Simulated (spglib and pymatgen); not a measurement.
Space group R-3c, hexagonal axes (No. 167); a = b = 5.576 Å, c = 13.933 Å, α = β = 90.00°, γ = 120.00°

```json
[
 {"atom": "Ta", "site": "6b", "symmetry": "-3.", "x": "0.0000", "y": "0.0000", "z": "0.0000"},
 {"atom": "Ag", "site": "6a", "symmetry": "32", "x": "0.0000", "y": "0.0000", "z": "0.2500"},
 {"atom": "O", "site": "18e", "symmetry": ".2", "x": "0.5565", "y": "0.5565", "z": "0.2500"}
]
```

In the conventional cell, repeated periodically, the Ag atom at (0.0000, 0.0000, 0.2500) of the first cell is removed; no atom relaxes.

Q: Which space group has the crystal after this change?

A: Trigonal, point group 32 (order 6, from 12), Pearson symbol hP29. (No energy is implied.) Sites in one of the equivalent settings:

Space group P321 (No. 150); a = b = 5.5757 Å, c = 13.9333 Å, α = β = 90.00°, γ = 120.00°

```tsv
atom	site	symmetry	x	y	z
Ta	2c	3..	0.0000	0.0000	0.2500
Ta	2d	3..	0.6667	0.3333	0.0833
Ag	2d	3..	0.3333	0.6667	0.1667
O	6g	1	0.3333	0.2232	0.1667
O	3e	.2.	0.0000	0.4435	0.0000
Ta	2d	3..	0.3333	0.6667	0.4167
Ag	2d	3..	0.6667	0.3333	0.3333
Ag	1b	32.	0.0000	0.0000	0.5000
O	3f	.2.	0.4435	0.4435	0.5000
O	6g	1	0.1101	0.3333	0.3333
```

Structure: Materials Project mp-9890, relaxed with DFT. (spglib and pymatgen; tolerance 0.01 Å.)
